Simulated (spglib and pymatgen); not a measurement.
A powder of K₂EuCuCl₆ is cubic.

Simulated powder pattern, Cu Kα, λ = 1.54184 Å (kinematic, ideal powder, no thermal factors, no anomalous dispersion; the 18 strongest lines at most, above 1 %, up to 2θ = 90°):

| 2θ (°) | I/Imax (%) |
|---|---|
| 14.72 | 15 |
| 17.01 | 97 |
| 24.14 | 100 |
| 28.39 | 19 |
| 34.41 | 99 |
| 37.60 | 14 |
| 38.62 | 48 |
| 42.48 | 44 |
| 49.45 | 64 |
| 52.67 | 24 |
| 55.76 | 21 |
| 61.63 | 21 |
| 64.44 | 11 |
| 67.19 | 23 |
| 72.53 | 9.2 |
| 75.14 | 13 |
| 77.72 | 10 |
| 82.81 | 26 |

Task: Assign Miller indices and find the cell.

Result: With 1/d² = (h² + k² + l²)/a², the values of sin²θ stand in the ratios 3 : 4 : 8 : 11 : 16 : 19 : 20 : 24 : 32 : 36 : 40 : 48 : 52 : 56 : 64 : 68 : 72 : 80. Centring F, a = b = c = 10.426 Å, α = β = γ = 90.00°. Lines: 14.72° (111), 17.01° (200), 24.14° (220), 28.39° (311), 34.41° (400), 37.60° (331), 38.62° (420), 42.48° (422), 49.45° (440), 52.67° (442)+(600), 55.76° (620), 61.63° (444), 64.44° (640), 67.19° (642), 72.53° (800), 75.14° (644)+(820), 77.72° (822)+(660), 82.81° (840). The structure behind the pattern has space group Fm-3m (No. 225); the lines alone need not fix it.

Coordinates from mp-1111984 of the Materials Project (computed, not measured). Analysis: spglib and pymatgen, 0.01 Å.
